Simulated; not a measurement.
Relaxation of [Al(Me)3]+ (intended: bonds 3 Al–C, 9 C–H; torsions set: C2-Al1-C6-H7 = 180 deg, C2-Al1-C10-H11 = 180 deg). Method: PBE0/def2-TZVP, unrestricted.

Input for the program:
```yaml
crystal:
  periodic: [false, false, false]
  atoms:
    - { symbol: Al, position_ang: [-0.0074, 0.002, 0.0028] }
    - { symbol: C, position_ang: [-1.4003, -1.42, -0.1557] }
    - { symbol: H, position_ang: [-1.1347, -2.1804, -0.8975] }
    - { symbol: H, position_ang: [-2.3733, -1.0211, -0.4627] }
    - { symbol: H, position_ang: [-1.5578, -1.9577, 0.7856] }
    - { symbol: C, position_ang: [-0.1673, 1.6912, -1.0498] }
    - { symbol: H, position_ang: [0.6663, 2.3762, -0.8623] }
    - { symbol: H, position_ang: [-1.0761, 2.2531, -0.8082] }
    - { symbol: H, position_ang: [-0.1841, 1.5102, -2.13] }
    - { symbol: C, position_ang: [1.5614, -0.2686, 1.2076] }
    - { symbol: H, position_ang: [2.2453, 0.5871, 1.199] }
    - { symbol: H, position_ang: [2.1603, -1.1395, 0.9213] }
    - { symbol: H, position_ang: [1.2676, -0.4328, 2.25] }
basis:
  gaussian: { orbitals: def2-TZVP }
hamiltonian:
  xc: pbe0
total_charge: 1
magnetization:
  spin_polarized: true
  initial_magnetization: 1
relax:
  f_tol: 0.004
  max_steps: 150
  escape_saddle: false
```

Output:

```
[...]
the calculation of the forces begins
reference -9840.75656551 eV, -361.6411334779 hartree; 20, 19 occupied and 164, 165 virtual orbitals, 1215 factors
relax step  37: F+E_penalty+E_count = -9840.75653154 eV  Δ(F+E_penalty+E_count) = -1.370e-4 eV  max|allowed force component| = 2.235e-2 eV/Å  Δτ_max = 0.0195 Å  (34 SCF iters, accepted)
these checks for a lower state are left out or cut short: starts, cluster_reference, orbital_swaps, neighbouring_geometries, increment
integrals: 0.10 GiB planned
1215 factors; their error is unknown
mean field: 1.08 GiB planned
mean field -9840.75665412 eV, -361.6411367344 hartree, gradient 2.0e-5 eV, S^2 0.755044; 0 other end points of the search recorded, 0 dependent functions left out
the calculation of the forces begins
reference -9840.75668807 eV, -361.6411379822 hartree; 20, 19 occupied and 164, 165 virtual orbitals, 1215 factors
relax step  38: F+E_penalty+E_count = -9840.75665412 eV  Δ(F+E_penalty+E_count) = -1.226e-4 eV  max|allowed force component| = 9.711e-3 eV/Å  Δτ_max = 0.0333 Å  (33 SCF iters, accepted)
these checks for a lower state are left out or cut short: starts, cluster_reference, orbital_swaps, neighbouring_geometries, increment
integrals: 0.10 GiB planned
1215 factors; their error is unknown
mean field: 1.08 GiB planned
mean field evaluation 320: about -9840.7565 eV, gradient 2.6e-1 eV
mean field -9840.75670970 eV, -361.6411387771 hartree, gradient 2.0e-5 eV, S^2 0.755036; 0 other end points of the search recorded, 0 dependent functions left out
the calculation of the forces begins
reference -9840.75674366 eV, -361.6411400250 hartree; 20, 19 occupied and 164, 165 virtual orbitals, 1215 factors
relax step  39: F+E_penalty+E_count = -9840.75670970 eV  Δ(F+E_penalty+E_count) = -5.558e-5 eV  max|allowed force component| = 1.109e-2 eV/Å  Δτ_max = 0.0303 Å  (34 SCF iters, accepted)
these checks for a lower state are left out or cut short: starts, cluster_reference, orbital_swaps, neighbouring_geometries, increment
integrals: 0.10 GiB planned
1215 factors; their error is unknown
mean field: 1.08 GiB planned
mean field -9840.75673169 eV, -361.6411395850 hartree, gradient 1.7e-5 eV, S^2 0.755029; 0 other end points of the search recorded, 0 dependent functions left out
the calculation of the forces begins
reference -9840.75676566 eV, -361.6411408333 hartree; 20, 19 occupied and 164, 165 virtual orbitals, 1215 factors
relax step  40: F+E_penalty+E_count = -9840.75673169 eV  Δ(F+E_penalty+E_count) = -2.199e-5 eV  max|allowed force component| = 1.031e-2 eV/Å  Δτ_max = 0.0146 Å  (34 SCF iters, accepted)
these checks for a lower state are left out or cut short: starts, cluster_reference, orbital_swaps, neighbouring_geometries, increment
integrals: 0.10 GiB planned
1215 factors; their error is unknown
mean field: 1.08 GiB planned
mean field -9840.75675145 eV, -361.6411403115 hartree, gradient 2.7e-5 eV, S^2 0.755030; 0 other end points of the search recorded, 0 dependent functions left out
the calculation of the forces begins
reference -9840.75678543 eV, -361.6411415599 hartree; 20, 19 occupied and 164, 165 virtual orbitals, 1215 factors
relax step  41: F+E_penalty+E_count = -9840.75675145 eV  Δ(F+E_penalty+E_count) = -1.977e-5 eV  max|allowed force component| = 5.044e-3 eV/Å  Δτ_max = 0.0059 Å  (27 SCF iters, accepted)
these checks for a lower state are left out or cut short: starts, cluster_reference, orbital_swaps, neighbouring_geometries, increment
integrals: 0.10 GiB planned
1215 factors; their error is unknown
mean field: 1.08 GiB planned
mean field -9840.75676583 eV, -361.6411408398 hartree, gradient 1.8e-5 eV, S^2 0.755031; 0 other end points of the search recorded, 0 dependent functions left out
the calculation of the forces begins
reference -9840.75679981 eV, -361.6411420886 hartree; 20, 19 occupied and 164, 165 virtual orbitals, 1215 factors
relax step  42: F+E_penalty+E_count = -9840.75676583 eV  Δ(F+E_penalty+E_count) = -1.438e-5 eV  max|allowed force component| = 1.247e-2 eV/Å  Δτ_max = 0.0173 Å  (34 SCF iters, accepted)
these checks for a lower state are left out or cut short: starts, cluster_reference, orbital_swaps, neighbouring_geometries, increment
integrals: 0.10 GiB planned
1215 factors; their error is unknown
mean field: 1.08 GiB planned
mean field -9840.75677730 eV, -361.6411412613 hartree, gradient 1.4e-5 eV, S^2 0.755030; 0 other end points of the search recorded, 0 dependent functions left out
the calculation of the forces begins
reference -9840.75681128 eV, -361.6411425101 hartree; 20, 19 occupied and 164, 165 virtual orbitals, 1215 factors
relax step  43: F+E_penalty+E_count = -9840.75677730 eV  Δ(F+E_penalty+E_count) = -1.147e-5 eV  max|allowed force component| = 3.750e-3 eV/Å  Δτ_max = 0.0091 Å  (35 SCF iters, accepted)
these checks for a lower state are left out or cut short: starts, cluster_reference, orbital_swaps, neighbouring_geometries, increment
integrals: 0.10 GiB planned
1215 factors; their error is unknown
mean field: 1.08 GiB planned
mean field evaluation 352: about -9840.7610 eV, gradient 4.7e-1 eV
mean field -9840.75678847 eV, -361.6411416718 hartree, gradient 1.4e-5 eV, S^2 0.755028; 0 other end points of the search recorded, 0 dependent functions left out
the calculation of the forces begins
reference -9840.75682245 eV, -361.6411429206 hartree; 20, 19 occupied and 164, 165 virtual orbitals, 1215 factors
relax step  44: F+E_penalty+E_count = -9840.75678847 eV  Δ(F+E_penalty+E_count) = -1.117e-5 eV  max|allowed force component| = 4.225e-3 eV/Å  Δτ_max = 0.0140 Å  (35 SCF iters, accepted)
these checks for a lower state are left out or cut short: starts, cluster_reference, orbital_swaps, neighbouring_geometries, increment
integrals: 0.10 GiB planned
1215 factors; their error is unknown
mean field: 1.07 GiB planned
mean field -9840.75678927 eV, -361.6411417010 hartree, gradient 2.6e-5 eV, S^2 0.755027; 0 other end points of the search recorded, 0 dependent functions left out
the calculation of the forces begins
reference -9840.75682324 eV, -361.6411429493 hartree; 20, 19 occupied and 164, 165 virtual orbitals, 1215 factors
relax step  45: F+E_penalty+E_count = -9840.75678927 eV  Δ(F+E_penalty+E_count) = -7.953e-7 eV  max|allowed force component| = 1.593e-2 eV/Å  Δτ_max = 0.0361 Å  (34 SCF iters, accepted)
these checks for a lower state are left out or cut short: starts, cluster_reference, orbital_swaps, neighbouring_geometries, increment
integrals: 0.10 GiB planned
1215 factors; their error is unknown
mean field: 1.08 GiB planned
mean field -9840.75680256 eV, -361.6411421896 hartree, gradient 1.5e-5 eV, S^2 0.755025; 0 other end points of the search recorded, 0 dependent functions left out
the calculation of the forces begins
reference -9840.75683654 eV, -361.6411434382 hartree; 20, 19 occupied and 164, 165 virtual orbitals, 1215 factors
relax step  46: F+E_penalty+E_count = -9840.75680256 eV  Δ(F+E_penalty+E_count) = -1.330e-5 eV  max|allowed force component| = 3.811e-3 eV/Å  Δτ_max = 0.0115 Å  (34 SCF iters, accepted)
integrals: 0.10 GiB planned
1215 factors; their error is unknown
mean field: 1.08 GiB planned
mean field evaluation 384: about -9840.7566 eV, gradient 2.6e-1 eV
mean field -9840.75680256 eV, -361.6411421896 hartree, gradient 2.2e-5 eV, S^2 0.755025; 1 other end points of the search recorded, 0 dependent functions left out
the calculation of the forces begins
reference -9840.75683654 eV, -361.6411434382 hartree; 20, 19 occupied and 164, 165 virtual orbitals, 1215 factors
Total energy: -9840.75683654 eV, -361.6411434382 hartree
Atom 0 at    -0.311768     0.066015    -0.197995 Å, force    -0.000322    -0.001609    -0.000965 eV/Å
Atom 1 at    -1.360456    -1.537607    -0.015155 Å, force    -0.000137    -0.000009    -0.000561 eV/Å
Atom 2 at    -0.905391    -2.366526    -0.564368 Å, force    -0.000880     0.001162     0.001318 eV/Å
Atom 3 at    -2.354544    -1.345596    -0.433335 Å, force     0.001574    -0.000502     0.000879 eV/Å
Atom 4 at    -1.469686    -1.835439     1.030337 Å, force    -0.000173     0.000298    -0.001496 eV/Å
Atom 5 at    -0.107552     1.849939    -0.888973 Å, force     0.000242     0.001005     0.001123 eV/Å
Atom 6 at     0.155797     2.562332    -0.103511 Å, force     0.000167     0.000113    -0.000498 eV/Å
Atom 7 at    -1.058500     2.156301    -1.337842 Å, force    -0.000297    -0.000205     0.000012 eV/Å
Atom 8 at     0.667845     1.884938    -1.659242 Å, force    -0.000129    -0.000523     0.000035 eV/Å
Atom 9 at     1.589444    -0.342638     0.971854 Å, force     0.002521     0.001072     0.002694 eV/Å
Atom 10 at     2.292281     0.249922     0.392074 Å, force    -0.002958    -0.002187     0.001758 eV/Å
Atom 11 at     1.636866    -1.425584     0.899387 Å, force    -0.000528     0.003200    -0.000489 eV/Å
Atom 12 at     1.225563     0.083643     1.906870 Å, force     0.000921    -0.001813    -0.003811 eV/Å
Dipole moment:     0.250573    -0.054388     0.155714 e Å
```

Vibrations at the relaxed geometry, end of the output:

```
Atom 5 at    -0.107551     1.849939    -0.888973 Å, force     0.000266     0.001008     0.001143 eV/Å
Atom 6 at     0.155797     2.562332    -0.103511 Å, force     0.000172     0.000044    -0.000468 eV/Å
Atom 7 at    -1.058500     2.156301    -1.337842 Å, force    -0.000294    -0.000210     0.000007 eV/Å
Atom 8 at     0.667845     1.884938    -1.659242 Å, force    -0.000129    -0.000504    -0.000011 eV/Å
Atom 9 at     1.589444    -0.342638     0.971854 Å, force     0.002479     0.001054     0.002718 eV/Å
Atom 10 at     2.292281     0.249921     0.392074 Å, force    -0.002968    -0.002179     0.001745 eV/Å
Atom 11 at     1.636866    -1.425583     0.899387 Å, force    -0.000519     0.003215    -0.000458 eV/Å
Atom 12 at     1.225564     0.083643     1.906870 Å, force     0.000960    -0.001828    -0.003786 eV/Å
Dipole moment:     0.250571    -0.054389     0.155712 e Å
Vibrations: 39.66 65.60 73.63 94.52 148.56 155.78 291.47 369.41 414.85 547.19 603.18 605.38 717.99 732.90 737.63 1002.57 1182.10 1214.73 1381.41 1391.92 1404.83 1410.82 1416.02 1428.98 3038.59 3040.67 3062.89 3128.49 3130.14 3143.27 3144.18 3225.46 3252.22 cm⁻¹, zero-point energy 2.826656 eV
```

Outcome: the intended bonds are there; minimum. <S²> = 0.76. Bonds are judged by distance (1.2 times the sum of covalent radii, 1.32 for bridging hydrogen, 1.5 where pieces are held stiffly; atoms across a flat four-ring of two O, N, S or halogen bridges, and doubly bridged s-block atoms, are not joined).
